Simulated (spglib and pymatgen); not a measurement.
Ni(BW)2 in Immm

Space group Immm (No. 71); a = 3.192 Å, b = 4.547 Å, c = 7.066 Å, α = β = γ = 90.00°

```json
[
 {"atom": "Ni", "site": "2a", "symmetry": "mmm", "x": "0.0000", "y": "0.0000", "z": "0.0000"},
 {"atom": "B", "site": "4h", "symmetry": "m2m", "x": "0.0000", "y": "0.2038", "z": "0.5000"},
 {"atom": "W", "site": "4j", "symmetry": "mm2", "x": "0.0000", "y": "0.5000", "z": "0.2006"}
]
```

Problem. Do the factor-group analysis of the Γ-point phonons.

Solution. Point group mmm, 5 atoms in the primitive cell, 15 modes. Γ = 2Ag + B1g + B2g + 2B3g + 3B1u + 3B2u + 3B3u. Acoustic: B1u + B2u + B3u. IR active: 2B1u + 2B2u + 2B3u. Raman active: 2Ag + B1g + B2g + 2B3g. Silent: none. (Labels as in phonopy's character tables, standard setting.)

Problem. Which tensor components does the point group allow?

Solution. 
```
Item                                                                                    Value
------------------------  -------------------------------------------------------------------
Point group                                                                               mmm
Centre of inversion                                                                       yes
Chiral (Sohncke) group                                                                     no
Spontaneous polarisation                                                            forbidden
Dielectric tensor                                       3 independent; non-zero ε11, ε22, ε33
Piezoelectric tensor                                                                 all zero
Elastic tensor            9 independent; non-zero C11, C12, C13, C22, C23, C33, C44, C55, C66
```

(Cartesian frame: a along x, b in the xy plane; Voigt indices.)

The structure is the DFT-relaxed one (GGA, GGA+U or r2SCAN) of Materials Project entry mp-1070761. Worked out with spglib and pymatgen to 0.01 Å.
